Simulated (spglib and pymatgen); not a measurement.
```cif
data_Ge8Ir4Yb8
_chemical_formula_sum 'Yb8 Ge8 Ir4'
_space_group_name_H-M_alt 'C2/m'
_space_group_IT_number 12
_space_group_name_Hall '-C 2y'
_cell_length_a 10.92388
_cell_length_b 4.32039
_cell_length_c 10.31634
_cell_angle_alpha 90.000
_cell_angle_beta 119.232
_cell_angle_gamma 90.000
loop_
_atom_site_label
_atom_site_type_symbol
_atom_site_symmetry_multiplicity
_atom_site_Wyckoff_symbol
_atom_site_fract_x
_atom_site_fract_y
_atom_site_fract_z
_atom_site_occupancy
Yb1 Yb 4 i 0.18393 0.00000 0.11040 1
Yb2 Yb 4 i 0.00315 0.00000 0.67466 1
Ge1 Ge 4 i 0.49036 0.00000 0.12115 1
Ge2 Ge 4 i 0.35209 0.00000 0.43724 1
Ir1 Ir 4 i 0.27568 0.00000 0.63097 1
```

Q: How many optical modes are there at Γ, of which symmetry, and which show in IR and Raman spectra?

A: Point group 2/m, 10 atoms in the primitive cell, 30 modes. Γ = 10Ag + 5Bg + 5Au + 10Bu. Acoustic: Au + 2Bu. IR active: 4Au + 8Bu. Raman active: 10Ag + 5Bg. Silent: none. (Labels as in phonopy's character tables, standard setting.)

Q: State what symmetry allows for the dielectric, piezoelectric and elastic tensors.

A: 
| Item | Value |
|---|---|
| Point group | 2/m |
| Centre of inversion | yes |
| Chiral (Sohncke) group | no |
| Spontaneous polarisation | forbidden |
| Dielectric tensor | 4 independent; non-zero ε11, ε22, ε33, ε13 |
| Piezoelectric tensor | all zero |
| Elastic tensor | 13 independent; non-zero C11, C12, C13, C15, C22, C23, C25, C33, C35, C44, C46, C55, C66 |

(Cartesian frame: b along y, a along x; Voigt indices.)

Coordinates from mp-10998 of the Materials Project (computed, not measured). By spglib and pymatgen, symprec 0.01 Å.
